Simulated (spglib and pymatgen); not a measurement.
This cell was written in a non-standard basis with a shifted origin.

```cif
data_Ca10Cu10
_chemical_formula_sum 'Ca10 Cu10'
_space_group_name_H-M_alt 'P 1'
_space_group_IT_number 1
_cell_length_a 21.24979
_cell_length_b 19.55809
_cell_length_c 4.18825
_cell_angle_alpha 90.000
_cell_angle_beta 101.367
_cell_angle_gamma 160.398
loop_
_space_group_symop_operation_xyz
  'x, y, z'
loop_
_atom_site_label
_atom_site_type_symbol
_atom_site_fract_x
_atom_site_fract_y
_atom_site_fract_z
_atom_site_occupancy
Ca1 Ca 0.72202 0.40106 0.04340 1
Ca2 Ca 0.50872 0.33126 0.33010 1
Ca3 Ca 0.02282 0.90236 0.34420 1
Ca4 Ca 0.41692 0.89686 0.73830 1
Ca5 Ca 0.10742 0.33076 0.92880 1
Ca6 Ca 0.30792 0.33066 0.12930 1
Ca7 Ca 0.90282 0.32576 0.72420 1
Ca8 Ca 0.81822 0.89736 0.13960 1
Ca9 Ca 0.61772 0.89746 0.93910 1
Ca10 Ca 0.20362 0.82706 0.02500 1
Cu1 Cu 0.35852 0.49846 0.67990 1
Cu2 Cu 0.15792 0.49776 0.47930 1
Cu3 Cu 0.71282 0.27556 0.53420 1
Cu4 Cu 0.56712 0.72966 0.38850 1
Cu5 Cu 0.76772 0.73036 0.58910 1
Cu6 Cu 0.01562 0.77836 0.83700 1
Cu7 Cu 0.91002 0.44976 0.23140 1
Cu8 Cu 0.21282 0.95256 0.53420 1
Cu9 Cu 0.55922 0.49886 0.88060 1
Cu10 Cu 0.36642 0.72926 0.18780 1
```

What is the symmetry of this crystal? Give space group, standard cell and sites.

Monoclinic, point group 2/m, Pearson symbol mP20; the primitive cell holds 20 atoms. Sites, in one of the equivalent choices of origin:

Space group P2₁/m (No. 11); a = 5.7872 Å, b = 4.1883 Å, c = 19.5581 Å, α = 90.00°, β = 94.56°, γ = 90.00°

```
atom  site  symmetry       x       y       z
----  ----  --------  ------  ------  ------
Ca      2e         m  0.3451  0.2500  0.8715
Ca      2e         m  0.5459  0.2500  0.6713
Ca      2e         m  0.2408  0.2500  0.4722
Ca      2e         m  0.9400  0.2500  0.2717
Ca      2e         m  0.1446  0.2500  0.0721
Cu      2e         m  0.1951  0.7500  0.1886
Cu      2e         m  0.0528  0.2500  0.6115
Cu      2e         m  0.7500  0.2500  0.4115
Cu      2e         m  0.4036  0.2500  0.2116
Cu      2e         m  0.6043  0.2500  0.0113
```

Structure: Materials Project mp-30471, relaxed with DFT. Analysis: spglib and pymatgen, 0.01 Å.
